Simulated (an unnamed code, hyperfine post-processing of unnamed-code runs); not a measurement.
# From spin density to shift: 23Na in NaFe2P2HO8

A spin-polarised calculation (DFT, PBEsol+U, plane-wave PAW, default files (PAW set soft_2), collinear spin, scalar-relativistic; the unnamed code) with all Fe moments parallel (S = 2 each) puts a spin density ρ↑ − ρ↓ of 0.01077 e/Å³, counted along the moments, at one Na nucleus (5 Fe through links of 100 to 108° (2), 110 to 114° (2) and 139° (1)). Take g = 2, spin-only moments and Θ = 0 K (a pure Curie law); γ/2π of 23Na is 11.2688 MHz/T.

**Task.** Find the contact field, the hyperfine constant and the contact shift at 340 K and 360 K, supposing that the crystal is a paramagnet with these local moments at both.

1. A spin density ρ_s carries a moment density μB ρ_s, and the contact field is B_c = (2μ₀/3) μB ρ_s. For 1 e/Å³ that is 7.769 T, so B_c = 0.08367 T.

2. With H = A S·I summed over the ions, A = γB_c/(2πS) = 11.2688 × 0.08367 / 2 = 0.471 MHz.

3. In a field B0 the paramagnet reaches only a fraction of saturation, M/M_sat = g μB (S + 1) B0 / [3 k_B (T − Θ)]. At 340 K this is 3.9513e-03 per tesla, or 3.71 % at 9.4 T.

4. The shift is that fraction of B_c over B0, so B0 drops out: δ = 0.08367 × 3.9513e-03 × 10⁶ = 331 ppm at 340 K.

5. At 360 K it scales by (340 − Θ)/(360 − Θ) = 0.944, to 312 ppm.

6. The sign says that the spin at the nucleus is parallel to the Fe moments, as where half-filled orbitals delocalise onto the site. Over this level and the 2 others of the session's ladder with the same moment and an open gap (any hybrids aside), the field runs from 0.0665 to 0.0887 T. Spin flips in this cell gave a rough Θ of -47 K, not relied on, which would scale the first shift by 0.88. Orbital and pseudocontact parts are not included.

Wall times in the study that this comes from, which may hold more runs than are used here (unnamed code, NaFe2P2HO8, 28 atoms, cutoff 420 eV), all on 4 threads of Arm Neoverse V2, shared host:

| run | level | k-mesh | runs | wall time |
| --- | --- | --- | --- | --- |
| relaxation of atoms and fields at the nuclei | PBEsol+U, spin-polarised | 4×3×3 | 1 | 8.8 min |
| SCF and fields at the nuclei | PBEsol+U, spin-polarised | 5×3×3 | 4 | 4.2 to 5 min each |
| SCF and fields at the nuclei | LDA+U, spin-polarised | 5×3×3 | 1 | 4.3 min |
| SCF and fields at the nuclei | PBEsol, spin-polarised | 5×3×3 | 1 | 3.1 min |

[Hosts, paths, dates, database ids (printed as entryN), source tags and the programs' standing remarks are cut or masked in the printed files.]
